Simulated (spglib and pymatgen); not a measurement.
# PdSe2O5 structure problem

```
PdSe2O5
1.0
    6.13741    -2.84369     0.00000
    6.13741     2.84369     0.00000
   -2.07647     0.00000     6.83838
Pd Se O
2 4 10
Direct
  0.00000   0.00000   0.00000
  0.00000   0.00000   0.50000
  0.26683   0.45729   0.18315
  0.73317   0.54271   0.81685
  0.54271   0.73317   0.31685
  0.45729   0.26683   0.68315
  0.64540   0.09912   0.87651
  0.35460   0.90088   0.12349
  0.90088   0.35460   0.62349
  0.09912   0.64540   0.37651
  0.45622   0.54378   0.75000
  0.54378   0.45622   0.25000
  0.10056   0.64426   0.99728
  0.89944   0.35574   0.00272
  0.35574   0.89944   0.50272
  0.64426   0.10056   0.49728
```

### Question
Reduce this cell to its standard setting and name the space group.

### Answer
Monoclinic, point group 2/m, Pearson symbol mS32; the primitive cell holds 16 atoms. Sites, in one of the equivalent choices of origin:

Space group C2/c (No. 15); a = 12.2748 Å, b = 5.6874 Å, c = 7.1467 Å, α = 90.00°, β = 106.89°, γ = 90.00°

```
atom  site  symmetry       x       y       z
----  ----  --------  ------  ------  ------
Pd      4a        -1  0.0000  0.0000  0.0000
Se      8f         1  0.1379  0.4048  0.3168
O       8f         1  0.1277  0.2269  0.1235
O       4e         2  0.0000  0.5438  0.2500
O       8f         1  0.1276  0.2281  0.5027
```

Coordinates from mp-4649 of the Materials Project (computed, not measured). By spglib and pymatgen, symprec 0.01 Å.
